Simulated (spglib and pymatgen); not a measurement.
```cif
data_Co6Ge6Tb
_chemical_formula_sum 'Tb1 Co6 Ge6'
_space_group_name_H-M_alt 'P6/mmm'
_space_group_IT_number 191
_space_group_name_Hall '-P 6 2'
_cell_length_a 5.09891
_cell_length_b 5.09891
_cell_length_c 7.87834
_cell_angle_alpha 90.000
_cell_angle_beta 90.000
_cell_angle_gamma 120.000
loop_
_atom_site_label
_atom_site_type_symbol
_atom_site_symmetry_multiplicity
_atom_site_Wyckoff_symbol
_atom_site_fract_x
_atom_site_fract_y
_atom_site_fract_z
_atom_site_occupancy
Tb1 Tb 1 a 0.00000 0.00000 0.00000 1
Co1 Co 6 i 0.50000 0.50000 0.25091 1
Ge1 Ge 2 c 0.33333 0.66667 0.00000 1
Ge2 Ge 2 d 0.33333 0.66667 0.50000 1
Ge3 Ge 2 e 0.00000 0.00000 0.34489 1
```

Question: What layers does a cut along (100) meet, and what is the surface unit cell?

Answer: Surface mesh 5.099 Å × 7.878 Å, angle 90.0°, area 40.17 Å². The stacking repeats (up to a lateral shift) every 4.416 Å. Layers (atoms within 0.1 Å grouped), per mesh:

```tsv
layer	height (Å)	atoms	gap to next (Å)
1	0.00	Ge2	0.74
2	0.74	Co4	0.74
3	1.47	Ge2	1.47
4	2.94	Ge2 Tb Co2	1.47
```

Structure: Materials Project mp-1104200, relaxed with DFT. Worked out with spglib and pymatgen to 0.01 Å.
